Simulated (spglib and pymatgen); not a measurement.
Given:

```
Rb2LaI5
1.0
   14.82061     0.00000     0.00000
    0.00000    10.12850     0.00000
    0.00000     0.00000     9.36587
Rb La I
8 4 20
Direct
  0.17259   0.00378   0.94076
  0.82741   0.99622   0.05924
  0.32741   0.99622   0.44076
  0.67259   0.00378   0.55924
  0.67259   0.49622   0.55924
  0.32741   0.50378   0.44076
  0.82741   0.50378   0.05924
  0.17259   0.49622   0.94076
  0.49477   0.75000   0.92195
  0.50523   0.25000   0.07805
  0.00523   0.25000   0.42195
  0.99477   0.75000   0.57805
  0.31906   0.75000   0.12568
  0.68094   0.25000   0.87432
  0.18094   0.25000   0.62568
  0.81906   0.75000   0.37432
  0.42512   0.04508   0.83105
  0.57488   0.95492   0.16895
  0.07488   0.95492   0.33105
  0.92512   0.04508   0.66895
  0.92512   0.45492   0.66895
  0.07488   0.54508   0.33105
  0.57488   0.54508   0.16895
  0.42512   0.45492   0.83105
  0.49180   0.75000   0.57184
  0.50820   0.25000   0.42816
  0.00820   0.25000   0.07184
  0.99180   0.75000   0.92816
  0.20606   0.75000   0.65897
  0.79394   0.25000   0.34103
  0.29394   0.25000   0.15897
  0.70606   0.75000   0.84103
```

Reduce this cell to its standard setting and name the space group.

Orthorhombic, point group mmm, Pearson symbol oP32; the primitive cell holds 32 atoms. Sites, in one of the equivalent choices of origin:

Space group Pnma (No. 62); a = 14.821 Å, b = 10.129 Å, c = 9.366 Å, α = 90.00°, β = 90.00°, γ = 90.00°

| atom | site | symmetry | x | y | z |
|---|---|---|---|---|---|
| Rb | 8d | 1 | 0.1726 | 0.0038 | 0.9408 |
| La | 4c | .m. | 0.0052 | 0.2500 | 0.4220 |
| I | 4c | .m. | 0.1809 | 0.2500 | 0.6257 |
| I | 8d | 1 | 0.0749 | 0.5451 | 0.3310 |
| I | 4c | .m. | 0.0082 | 0.2500 | 0.0718 |
| I | 4c | .m. | 0.2939 | 0.2500 | 0.1590 |

Coordinates from mp-1209667 of the Materials Project (computed, not measured). Analysis: spglib and pymatgen, 0.01 Å.
